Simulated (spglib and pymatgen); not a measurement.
## Sn4P3: a form to analyse

```
Sn4P3
1.0
    1.99185     1.15000    11.89294
   -1.99185     1.15000    11.89294
    0.00000    -2.30000    11.89294
Sn P
4 3
Direct
  0.71014   0.71014   0.71014
  0.28986   0.28986   0.28986
  0.86661   0.86661   0.86661
  0.13339   0.13339   0.13339
  0.00000   0.00000   0.00000
  0.57074   0.57074   0.57074
  0.42926   0.42926   0.42926
```

**Question.** Give the reciprocal lattice vectors (with 2π) and the volume of the Brillouin zone.

**Answer.** rows in 1/Å:
```
 1.5772   0.9106   0.1761
-1.5772   0.9106   0.1761
 0.0000  -1.8212   0.1761
```

Zone volume 1.518 Å⁻³.

**Question.** How many irreducible k-points remain of a Γ-centred 8×8×8 mesh, with time reversal?

**Answer.** 65 of 512.

Coordinates from mp-27410 of the Materials Project (computed, not measured). Worked out with spglib and pymatgen to 0.01 Å.
